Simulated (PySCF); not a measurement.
Ligand exchange on a metal centre used in film growth or etching (Sc F-NH2). Gas-phase values, no solvent. One relaxed conformer stands for each flexible species; it need not be the lowest.

Computed with PySCF with TPSSh-D3(BJ)/def2-TZVP // BP86-D3(BJ)/def2-SVP. All candidates: neutral, multiplicity 1. 

| Quantity | Result |
|---|---|
| LUMO | -1.26 eV |
| HOMO | -5.77 eV |
| HOMO–LUMO gap | 4.51 eV |

Task: Identify which member has these values.
A. [Sc(F)(NH2)2]
B. [Sc(F)3]
C. [Sc(NH2)3]
D. [Sc(F)2(NH2)]

Result: C, [Sc(NH2)3]. The others give [Sc(F)3]: -2.93 eV, -10.08 eV, 7.15 eV; [Sc(F)2(NH2)]: -2.24 eV, -6.75 eV, 4.51 eV; [Sc(F)(NH2)2]: -1.70 eV, -6.21 eV, 4.51 eV
